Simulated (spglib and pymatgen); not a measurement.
An unreduced description of a crystal follows.

```
CELL_PARAMETERS angstrom
      3.77662     3.29711     2.04310
     13.40512    -0.01244    -5.26232
     -1.71558     4.68002    -4.38130
ATOMIC_POSITIONS crystal
  H  0.08993 0.31238 0.08767
  H  0.69503 0.52658 0.26327
  H  0.98783 0.32938 0.76327
  H  0.85743 0.40318 0.32357
  H  0.38713 0.47848 0.22137
  H  0.29573 0.37748 0.72137
  H  0.59293 0.54358 0.58767
  H  0.82543 0.45278 0.82357
  H  0.52563 0.25488 0.07887
  H  0.46373 0.63888 0.74797
  H  0.21913 0.21708 0.24797
  H  0.15723 0.60108 0.57887
  Hf 0.41683 0.05318 0.68437
  Hf 0.26603 0.80278 0.18437
  O  0.68673 0.66188 0.19037
  O  0.49363 0.56688 0.71887
  O  0.18923 0.28908 0.21887
  O  0.10973 0.69718 0.19627
  O  0.27463 0.79888 0.49437
  O  0.50013 0.34668 0.67397
  O  0.97923 0.62078 0.50037
  O  0.57313 0.15878 0.69627
  O  0.70363 0.23518 0.00037
  O  0.27963 0.79498 0.87047
  O  0.25493 0.95408 0.68587
  O  0.40323 0.06098 0.37047
  O  0.99613 0.19408 0.69037
  O  0.42793 0.90188 0.18587
  O  0.40823 0.05708 0.99437
  O  0.82843 0.92848 0.68557
  O  0.67143 0.47228 0.33707
  O  0.85443 0.92748 0.18557
  O  0.18273 0.50928 0.17397
  O  0.01143 0.38368 0.83707
  P  0.69243 0.22958 0.76267
  P  0.52323 0.98628 0.18387
  P  0.99043 0.62638 0.26267
  P  0.15963 0.86968 0.68387
```

Q: Reduce this cell to its standard setting and name the space group.

A: Monoclinic, point group 2, Pearson symbol mP38; the primitive cell holds 38 atoms. Sites, in one of the equivalent choices of origin:

Space group P2₁ (No. 4); a = 5.4137 Å, b = 6.6364 Å, c = 12.5312 Å, α = 90.00°, β = 98.93°, γ = 90.00°

```
atom  site  symmetry       x       y       z
----  ----  --------  ------  ------  ------
Hf      2a         1  0.2006  0.2498  0.8748
H       2a         1  0.4889  0.1443  0.3269
H       2a         1  0.4038  0.2868  0.5505
H       2a         1  0.8332  0.3134  0.2891
H       2a         1  0.0478  0.3287  0.5986
H       2a         1  0.1329  0.6531  0.6156
H       2a         1  0.0088  0.3890  0.4752
P       2a         1  0.7599  0.2493  0.0583
P       2a         1  0.3474  0.8281  0.3016
O       2a         1  0.0604  0.7513  0.0261
O       2a         1  0.8052  0.4359  0.1330
O       2a         1  0.8041  0.0598  0.1291
O       2a         1  0.5125  0.7510  0.0005
O       2a         1  0.0792  0.7558  0.2661
O       2a         1  0.4625  0.2617  0.7692
O       2a         1  0.3306  0.0658  0.3072
O       2a         1  0.5774  0.2394  0.5813
O       2a         1  0.7911  0.2843  0.3611
O       2a         1  0.1257  0.4025  0.5443
```

Coordinates from mp-697913 of the Materials Project (computed, not measured). By spglib and pymatgen, symprec 0.01 Å.
